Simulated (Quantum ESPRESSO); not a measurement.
# Complex bands of NaCaBr3 (cubic perovskite type) under compression and tension, part 3 of 4

How does squeezing or stretching NaCaBr3 (cubic perovskite type) change its quality as a tunnel barrier?

Quantum ESPRESSO 7.5; plane-wave DFT, PBE, GBRV ultrasoft pseudopotentials.

So far: The starting structure; Self-consistent run, a = 5.264 Å; Complex band structure, a = 5.264 Å; SCF with pw.x, a = 5.432 Å.

The structure was built from a prototype and need not be the compound's stable phase.

### 5. Complex band structure, a = 5.432 Å

Level of this step: complex band structure by pwcond; plane-wave DFT, PBE, GBRV ultrasoft pseudopotentials (Quantum ESPRESSO).

a1.cbs.in

```
&inputcond
  outdir = './out'
  prefixl = 'a1.scf'
  band_file = 'a1.cbs'
  ikind = 0
  ewind = 4.0
  epsproj = 1e-05
  nz1 = 7
  energy0 = 5.98
  denergy = -0.23
/
3
  0.00000000 0.00000000 1.00000000
  0.50000000 0.00000000 1.00000000
  0.50000000 0.50000000 1.00000000
31
```

Started as:

```console
$ OMP_NUM_THREADS=1 mpirun -n 4 pwcond.x -in a1.cbs.in > a1.cbs.out
```

What it wrote:

```text
[banner, memory and clock lines left out]
Program PWCOND v.7.5 starts
[citation notice left out]

[...]
./out/a1.scf.save/

     IMPORTANT: XC functional enforced from input :
     Exchange-correlation= PBE
                           (   1   4   3   4   0   0   0)
     Any further DFT definition will be discarded
     Please, verify this is what you really want

     Reading collected, re-writing distributed wavefunctions

===== INPUT FILE containing the left lead =====

     GEOMETRY:

     lattice parameter (alat)  =      10.2650  a.u.
[...]
Right moving states:
   k1(2pi/a)   k2(2pi/a)   E-Ef (eV)
   0.1442831  -0.0000000  -0.6900000
   0.1442831  -0.0000000  -0.6900000
 Left moving states:
   k1(2pi/a)   k2(2pi/a)   E-Ef (eV)
  -0.1442831  -0.0000000  -0.6900000
  -0.1442831  -0.0000000  -0.6900000

---  E-Ef =   -0.9200000  k =    0.5000000   0.5000000
---  ie =         31  ik =          3
 Nchannels of the left tip =            2
 Right moving states:
   k1(2pi/a)   k2(2pi/a)   E-Ef (eV)
   0.0783243  -0.0000000  -0.9200000
   0.0783243  -0.0000000  -0.9200000
 Left moving states:
   k1(2pi/a)   k2(2pi/a)   E-Ef (eV)
  -0.0783243  -0.0000000  -0.9200000
  -0.0783243  -0.0000000  -0.9200000

[...]
```

Run time: 5.4 min. Hardware: 4 MPI ranks of Intel Xeon 6975P-C (Granite Rapids), shared host; peak memory 0.51 GiB.

Read from the output:

```
peak of the smallest κ at the zone centre : 0.276 Å⁻¹
peak of the smallest κ at (1/2, 0)        : 0.358 Å⁻¹
peak of the smallest κ at (1/2, 1/2)      : 0.423 Å⁻¹
```

K across = (0, 0) in the cell's reciprocal vectors; values within 0.0025 1/Å of each other count once, columns are sorted by size at each energy, a dash where no further value was kept. Im kz of the slowest decaying states against energy, zero at the highest filled level of the SCF mesh:

| energy (eV) | decay 1 (Å⁻¹) | decay 2 (Å⁻¹) | decay 3 (Å⁻¹) |
| --- | --- | --- | --- |
| -0.92 | 0.095 | 0.499 | 0.876 |
| -0.69 | 0.134 | 0.15 | 0.51 |
| -0.46 | 0.117 | 0.355 | 0.424 |
| -0.23 | 0.097 | 0.196 | 0.435 |
| 0.00 | 0.163 | 0.293 | 0.482 |
| 0.23 | 0.201 | 0.344 | 0.514 |
| 0.46 | 0.228 | 0.377 | 0.511 |
| 0.69 | 0.247 | 0.399 | 0.504 |
| 0.92 | 0.261 | 0.415 | 0.495 |
| 1.15 | 0.27 | 0.426 | 0.484 |
| 1.38 | 0.275 | 0.432 | 0.471 |
| 1.61 | 0.276 | 0.434 | 0.457 |
| 1.84 | 0.273 | 0.434 | 0.442 |
| 2.07 | 0.264 | 0.427 | 0.431 |
| 2.30 | 0.248 | 0.412 | 0.425 |
| 2.76 | 0.182 | 0.384 | 0.404 |
| 2.99 | 0.111 | 0.373 | 0.391 |
| 3.22 | 0.362 | 0.373 | 0.547 |
| 3.45 | 0.352 | 0.537 | 0.846 |
| 3.68 | 0.329 | 0.342 | 0.526 |
| 3.91 | 0.3 | 0.332 | 0.513 |
| 4.14 | 0.264 | 0.321 | 0.5 |
| 4.37 | 0.218 | 0.31 | 0.484 |
| 4.60 | 0.153 | 0.297 | 0.432 |
| 4.83 | 0.283 | 0.449 | 0.716 |
| 5.06 | 0.048 | 0.267 | 0.337 |
| 5.29 | 0.045 | 0.25 | 0.408 |
| 5.52 | 0.229 | 0.383 | 0.516 |
| 5.75 | 0.205 | 0.356 | 0.547 |
| 5.98 | 0.174 | 0.325 | 0.551 |

### 6. Ground state, a = 5.6 Å

a2.scf.in

```
&control
  prefix = 'a2.scf'
  outdir = './out'
  pseudo_dir = './pseudo'
  calculation = 'scf'
  tprnfor = .true.
/
&system
  ibrav = 0
  nat = 5
  ntyp = 3
  ecutwfc = 40
  ecutrho = 200
  occupations = 'fixed'
  nbnd = 24
/
&electrons
  conv_thr = 1e-09
  mixing_beta = 0.6
  electron_maxstep = 120
/
ATOMIC_SPECIES
  Na  22.9898  na_pbe_v1.5.uspp.F.UPF
  Br  79.9040  br_pbe_v1.4.uspp.F.UPF
  Ca  40.0780  ca_pbe_v1.uspp.F.UPF
CELL_PARAMETERS angstrom
  5.60000000000000 0.00000000000000 0.00000000000000
  0.00000000000000 5.60000000000000 0.00000000000000
  0.00000000000000 0.00000000000000 5.60000000000000
ATOMIC_POSITIONS crystal
  Na  0.000000000000 0.000000000000 0.000000000000
  Br  0.500000000000 0.500000000000 0.000000000000
  Ca  0.500000000000 0.500000000000 0.500000000000
  Br  0.500000000000 0.000000000000 0.500000000000
  Br  0.000000000000 0.500000000000 0.500000000000
K_POINTS automatic
  6 6 6 0 0 0
```

Started as:

```console
$ OMP_NUM_THREADS=1 mpirun -n 4 pw.x -nk 4 -in a2.scf.in > a2.scf.out
```

What it wrote:

```text
[banner, memory and clock lines left out]
Program PWSCF v.7.5 starts
[...]
Message from routine setup:
[...]
number of electrons       =        40.00
     number of Kohn-Sham states=           24
     kinetic-energy cutoff     =      40.0000  Ry
     charge density cutoff     =     200.0000  Ry
[...]
number of k points=    20
[...]
Dense  grid:    56619 G-vectors     FFT dimensions: (  48,  48,  48)
[...]
Starting wfcs are   27 randomized atomic wfcs
[...]
estimated scf accuracy    <       0.14043191 Ry
[...]
estimated scf accuracy    <       0.00899531 Ry
[...]
estimated scf accuracy    <       0.00094628 Ry
[...]
estimated scf accuracy    <       0.00004738 Ry
[...]
estimated scf accuracy    <       0.00000156 Ry
[...]
estimated scf accuracy    <       0.00000017 Ry
[...]
estimated scf accuracy    <          7.2E-09 Ry
[...]
estimated scf accuracy    <          1.0E-09 Ry
[...]
highest occupied, lowest unoccupied level (ev):     1.2503    4.3299
!    total energy              =    -311.43505349 Ry
     estimated scf accuracy    <          7.0E-10 Ry
[...]
one-electron contribution =    -148.11179393 Ry
     hartree contribution      =      83.90848595 Ry
     xc contribution           =    -104.85207306 Ry
     ewald contribution        =    -142.37967245 Ry
     convergence has been achieved in   9 iterations
[...]
Total force =     0.000000     Total SCF correction =     0.000000
[...]
```

Run time: 14 s. Hardware: 4 MPI ranks; peak memory 0.47 GiB.

Numbers from this step:

| Property | Result |
| --- | --- |
| free energy | -4237.2898 eV |
| valence top, on the run's zero | 1.250 eV |
| conduction bottom, on the run's zero | 4.330 eV |
| gap by band count | 3.080 eV |

The run needed 9 iterations to bring the estimated error under 1e-09 Ry.

### 7. Complex band structure, a = 5.6 Å

a2.cbs.in, as its differences from the input of step 5:

```diff
@@ -2,4 +2,4 @@
   outdir = './out'
-  prefixl = 'a1.scf'
-  band_file = 'a1.cbs'
+  prefixl = 'a2.scf'
+  band_file = 'a2.cbs'
   ikind = 0
```

Started as:

```console
$ OMP_NUM_THREADS=1 mpirun -n 4 pwcond.x -in a2.cbs.in > a2.cbs.out
```

What it wrote:

```text
[banner, memory and clock lines left out]
Program PWCOND v.7.5 starts
[citation notice left out]

[...]
./out/a2.scf.save/

     IMPORTANT: XC functional enforced from input :
     Exchange-correlation= PBE
                           (   1   4   3   4   0   0   0)
     Any further DFT definition will be discarded
     Please, verify this is what you really want

     Reading collected, re-writing distributed wavefunctions

===== INPUT FILE containing the left lead =====

     GEOMETRY:

     lattice parameter (alat)  =      10.5825  a.u.
[...]
Right moving states:
   k1(2pi/a)   k2(2pi/a)   E-Ef (eV)
   0.1070819  -0.0000000  -0.6900000
   0.1070819  -0.0000000  -0.6900000
 Left moving states:
   k1(2pi/a)   k2(2pi/a)   E-Ef (eV)
  -0.1070819  -0.0000000  -0.6900000
  -0.1070819  -0.0000000  -0.6900000

---  E-Ef =   -0.9200000  k =    0.5000000   0.5000000
---  ie =         31  ik =          3
 Nchannels of the left tip =            2
 Right moving states:
   k1(2pi/a)   k2(2pi/a)   E-Ef (eV)
   0.0311770  -0.0000000  -0.9200000
   0.0311770  -0.0000000  -0.9200000
 Left moving states:
   k1(2pi/a)   k2(2pi/a)   E-Ef (eV)
  -0.0311770  -0.0000000  -0.9200000
  -0.0311770  -0.0000000  -0.9200000

[...]
```

Wall time 11 min (4 MPI ranks); peak memory 0.73 GiB.

Numbers from this step:

* peak of the smallest κ at the zone centre: 0.282 Å⁻¹
* energy of the peak at the zone centre: 1.38 eV
* peak of the smallest κ at (1/2, 0): 0.364 Å⁻¹
* peak of the smallest κ at (1/2, 1/2): 0.433 Å⁻¹

K across = (0, 0) in the cell's reciprocal vectors; values within 0.0025 1/Å of each other count once, columns are sorted by size at each energy, a dash where no further value was kept. Table of Im kz of the slowest decaying states by energy, zero at the highest filled level of the SCF mesh:

| energy (eV) | decay 1 (Å⁻¹) | decay 2 (Å⁻¹) | decay 3 (Å⁻¹) |
| --- | --- | --- | --- |
| -0.92 | 0.337 | 0.497 | 0.908 |
| -0.69 | 0.511 | 0.756 | 1.27 |
| -0.23 | 0.102 | 0.204 | 0.424 |
| 0.00 | 0.171 | 0.305 | 0.484 |
| 0.46 | 0.237 | 0.393 | 0.52 |
| 0.69 | 0.256 | 0.417 | 0.514 |
| 1.15 | 0.278 | 0.446 | 0.494 |
| 1.38 | 0.282 | 0.453 | 0.482 |
| 1.61 | 0.282 | 0.456 | 0.467 |
| 2.07 | 0.267 | 0.436 | 0.453 |
| 2.30 | 0.249 | 0.419 | 0.447 |
| 2.76 | 0.178 | 0.389 | 0.427 |
| 2.99 | 0.099 | 0.376 | 0.413 |
| 3.45 | 0.351 | 0.376 | 0.551 |
| 3.68 | 0.339 | 0.351 | 0.54 |
| 3.91 | 0.322 | 0.327 | 0.527 |
| 4.37 | 0.242 | 0.299 | 0.498 |
| 4.60 | 0.179 | 0.284 | 0.481 |
| 5.06 | 0.062 | 0.247 | 0.329 |
| 5.29 | 0.02 | 0.224 | 0.419 |
| 5.75 | 0.165 | 0.366 | 0.559 |
| 5.98 | 0.066 | 0.117 | 0.329 |

K across = (1/2, 0) in the cell's reciprocal vectors; values within 0.0025 1/Å of each other count once, columns are sorted by size at each energy, a dash where no further value was kept. Im kz of the slowest decaying states against energy, zero at the highest filled level of the SCF mesh:

| energy (eV) | decay 1 (Å⁻¹) | decay 2 (Å⁻¹) | decay 3 (Å⁻¹) |
| --- | --- | --- | --- |
| -0.92 | 0.083 | 0.456 | 0.474 |
| -0.69 | 0.526 | 0.62 | 0.676 |
| -0.46 | 0.543 | 0.69 | 0.753 |
| -0.23 | 0.176 | 0.221 | 0.557 |
| 0.00 | 0.052 | 0.24 | 0.307 |
| 0.23 | 0.252 | 0.279 | 0.36 |
| 0.46 | 0.306 | 0.35 | 0.396 |
| 0.69 | 0.324 | 0.422 | 0.43 |
| 0.92 | 0.338 | 0.44 | 0.509 |
| 1.15 | 0.348 | 0.453 | 0.579 |
| 1.38 | 0.356 | 0.461 | 0.575 |
| 1.61 | 0.36 | 0.465 | 0.569 |
| 1.84 | 0.363 | 0.465 | 0.562 |
| 2.07 | 0.364 | 0.463 | 0.554 |
| 2.30 | 0.363 | 0.457 | 0.544 |
| 2.53 | 0.36 | 0.449 | 0.533 |
| 2.76 | 0.356 | 0.439 | 0.52 |
| 2.99 | 0.351 | 0.426 | 0.506 |
| 3.22 | 0.344 | 0.409 | 0.49 |
| 3.45 | 0.335 | 0.39 | 0.472 |
| 3.68 | 0.324 | 0.367 | 0.453 |
| 3.91 | 0.311 | 0.339 | 0.432 |
| 4.14 | 0.295 | 0.306 | 0.409 |
| 4.37 | 0.265 | 0.276 | 0.384 |
| 4.60 | 0.21 | 0.25 | 0.28 |
| 4.83 | 0.124 | 0.215 | 0.328 |
| 5.06 | 0.162 | 0.299 | 0.424 |
| 5.29 | 0.043 | 0.268 | 0.4 |
| 5.52 | 0.234 | 0.35 | 0.423 |
| 5.75 | 0.196 | 0.25 | 0.435 |
| 5.98 | 0.143 | 0.45 | 0.693 |

K across = (1/2, 1/2) in the cell's reciprocal vectors; values within 0.0025 1/Å of each other count once, columns are sorted by size at each energy, a dash where no further value was kept. The Im kz of the slowest decaying states by energy, zero at the highest filled level of the SCF mesh:

| energy (eV) | decay 1 (Å⁻¹) | decay 2 (Å⁻¹) | decay 3 (Å⁻¹) |
| --- | --- | --- | --- |
| -0.92 | 0.316 | 0.631 | 0.834 |
| -0.69 | 0.351 | 0.644 | 0.861 |
| -0.23 | 0.391 | 0.653 | 0.846 |
| 0.00 | 0.017 | 0.098 | 0.404 |
| 0.46 | 0.328 | 0.421 | 0.638 |
| 0.69 | 0.4 | 0.426 | 0.628 |
| 1.15 | 0.432 | 0.531 | 0.6 |
| 1.38 | 0.433 | 0.582 | 0.651 |
| 1.61 | 0.432 | 0.563 | 0.65 |
| 2.07 | 0.428 | 0.516 | 0.642 |
| 2.30 | 0.425 | 0.489 | 0.635 |
| 2.76 | 0.414 | 0.423 | 0.616 |
| 2.99 | 0.382 | 0.408 | 0.604 |
| 3.45 | 0.274 | 0.391 | 0.575 |
| 3.68 | 0.192 | 0.381 | 0.558 |
| 3.91 | 0.369 | 0.538 | 0.722 |
| 4.37 | 0.341 | 0.493 | 0.679 |
| 4.60 | 0.325 | 0.466 | 0.655 |
| 5.06 | 0.115 | 0.284 | 0.401 |
| 5.29 | 0.154 | 0.259 | 0.36 |
| 5.75 | 0.179 | 0.19 | 0.243 |
| 5.98 | 0.119 | 0.135 | 0.176 |

### 8. Ground state, a = 5.768 Å

a3.scf.in, as its differences from the input of step 6:

```diff
@@ -1,3 +1,3 @@
 &control
-  prefix = 'a2.scf'
+  prefix = 'a3.scf'
   outdir = './out'
@@ -26,5 +26,5 @@
 CELL_PARAMETERS angstrom
-  5.60000000000000 0.00000000000000 0.00000000000000
-  0.00000000000000 5.60000000000000 0.00000000000000
-  0.00000000000000 0.00000000000000 5.60000000000000
+  5.76800000000000 0.00000000000000 0.00000000000000
+  0.00000000000000 5.76800000000000 0.00000000000000
+  0.00000000000000 0.00000000000000 5.76800000000000
 ATOMIC_POSITIONS crystal
```

Started as:

```console
$ OMP_NUM_THREADS=1 mpirun -n 4 pw.x -nk 4 -in a3.scf.in > a3.scf.out
```

What it wrote:

```text
[banner, memory and clock lines left out]
Program PWSCF v.7.5 starts
[...]
Message from routine setup:
[...]
number of electrons       =        40.00
     number of Kohn-Sham states=           24
     kinetic-energy cutoff     =      40.0000  Ry
     charge density cutoff     =     200.0000  Ry
[...]
number of k points=    20
[...]
Dense  grid:    61805 G-vectors     FFT dimensions: (  50,  50,  50)
[...]
Starting wfcs are   27 randomized atomic wfcs
[...]
estimated scf accuracy    <       0.15005953 Ry
[...]
estimated scf accuracy    <       0.01208777 Ry
[...]
estimated scf accuracy    <       0.00120281 Ry
[...]
estimated scf accuracy    <       0.00006708 Ry
[...]
estimated scf accuracy    <       0.00000192 Ry
[...]
estimated scf accuracy    <       0.00000040 Ry
[...]
estimated scf accuracy    <       0.00000001 Ry
[...]
estimated scf accuracy    <          1.5E-09 Ry
[...]
highest occupied, lowest unoccupied level (ev):     0.6425    3.6784
!    total energy              =    -311.43477683 Ry
     estimated scf accuracy    <          3.4E-11 Ry
[...]
one-electron contribution =    -154.64687443 Ry
     hartree contribution      =      86.19112754 Ry
     xc contribution           =    -104.74633824 Ry
     ewald contribution        =    -138.23269170 Ry
     convergence has been achieved in   9 iterations
[...]
Total force =     0.000000     Total SCF correction =     0.000000
[...]
```

It took 15 s on 4 MPI ranks; peak memory 0.61 GiB.

Numbers from this step:

* free energy: -4237.2860 eV
* valence top, on the run's zero: 0.6425 eV
* conduction bottom, on the run's zero: 3.678 eV
* gap by band count: 3.036 eV

### 9. Complex band structure, a = 5.768 Å

a3.cbs.in, as its differences from the input of step 7:

```diff
@@ -2,4 +2,4 @@
   outdir = './out'
-  prefixl = 'a2.scf'
-  band_file = 'a2.cbs'
+  prefixl = 'a3.scf'
+  band_file = 'a3.cbs'
   ikind = 0
```

Started as:

```console
$ OMP_NUM_THREADS=1 mpirun -n 4 pwcond.x -in a3.cbs.in > a3.cbs.out
```

What it wrote:

```text
[banner, memory and clock lines left out]
Program PWCOND v.7.5 starts
[citation notice left out]

[...]
./out/a3.scf.save/

     IMPORTANT: XC functional enforced from input :
     Exchange-correlation= PBE
                           (   1   4   3   4   0   0   0)
     Any further DFT definition will be discarded
     Please, verify this is what you really want

     Reading collected, re-writing distributed wavefunctions

===== INPUT FILE containing the left lead =====

     GEOMETRY:

     lattice parameter (alat)  =      10.8999  a.u.
[...]
Right moving states:
   k1(2pi/a)   k2(2pi/a)   E-Ef (eV)
   0.0654245  -0.0000000  -0.6900000
   0.0654245  -0.0000000  -0.6900000
 Left moving states:
   k1(2pi/a)   k2(2pi/a)   E-Ef (eV)
  -0.0654245  -0.0000000  -0.6900000
  -0.0654245  -0.0000000  -0.6900000

---  E-Ef =   -0.9200000  k =    0.5000000   0.5000000
---  ie =         31  ik =          3
 Nchannels of the left tip =            2
 Right moving states:
   k1(2pi/a)   k2(2pi/a)   E-Ef (eV)
  -0.0216118   0.0000000  -0.9200000
  -0.0216118   0.0000000  -0.9200000
 Left moving states:
   k1(2pi/a)   k2(2pi/a)   E-Ef (eV)
   0.0216118   0.0000000  -0.9200000
   0.0216118   0.0000000  -0.9200000

[...]
```

It took 12 min on 4 MPI ranks; peak memory 0.78 GiB.

Numbers from this step:

- peak of the smallest κ at the zone centre: 0.287 Å⁻¹
- peak of the smallest κ at (1/2, 0): 0.368 Å⁻¹
- peak of the smallest κ at (1/2, 1/2): 0.44 Å⁻¹

K across = (0, 0) in the cell's reciprocal vectors; values within 0.0025 1/Å of each other count once, columns are sorted by size at each energy, a dash where no further value was kept. Im kz of the slowest decaying states against energy, zero at the highest filled level of the SCF mesh:

| energy (eV) | decay 1 (Å⁻¹) | decay 2 (Å⁻¹) | decay 3 (Å⁻¹) |
| --- | --- | --- | --- |
| -0.92 | 0.108 | 0.442 | 0.49 |
| -0.69 | 0.218 | 0.51 | 0.807 |
| -0.23 | 0.104 | 0.204 | 0.41 |
| 0.00 | 0.178 | 0.313 | 0.484 |
| 0.46 | 0.246 | 0.408 | 0.528 |
| 0.69 | 0.264 | 0.434 | 0.522 |
| 1.15 | 0.284 | 0.464 | 0.503 |
| 1.38 | 0.287 | 0.471 | 0.49 |
| 1.61 | 0.286 | 0.475 | 0.607 |
| 2.07 | 0.268 | 0.442 | 0.472 |
| 2.30 | 0.248 | 0.424 | 0.466 |
| 2.76 | 0.169 | 0.391 | 0.446 |
| 2.99 | 0.073 | 0.375 | 0.431 |
| 3.45 | 0.346 | 0.393 | 0.564 |
| 3.68 | 0.332 | 0.368 | 0.552 |
| 3.91 | 0.317 | 0.338 | 0.539 |
| 4.37 | 0.253 | 0.283 | 0.508 |
| 4.60 | 0.058 | 0.187 | 0.264 |
| 5.06 | 0.046 | 0.217 | 0.375 |
| 5.29 | 0.187 | 0.426 | 0.496 |
| 5.75 | 0.053 | 0.094 | 0.352 |
| 5.98 | 0.16 | 0.334 | 0.383 |

(Part 3 of 4 ends here.)

[Logs are printed without paths, hosts, clocks, repeated set-up lines and the standing remarks that a program may print on its own settings, such as how far it seeks lower states.]

[Hosts, paths, dates, database ids (printed as entryN), source tags and the programs' standing remarks are cut or masked in the printed files.]

[Maps of the electrostatic potential energy from the unnamed code leave out the sawtooth potential of an applied field or a dipole correction, so their vacuum need not be flat; planar profiles and work functions include it.]
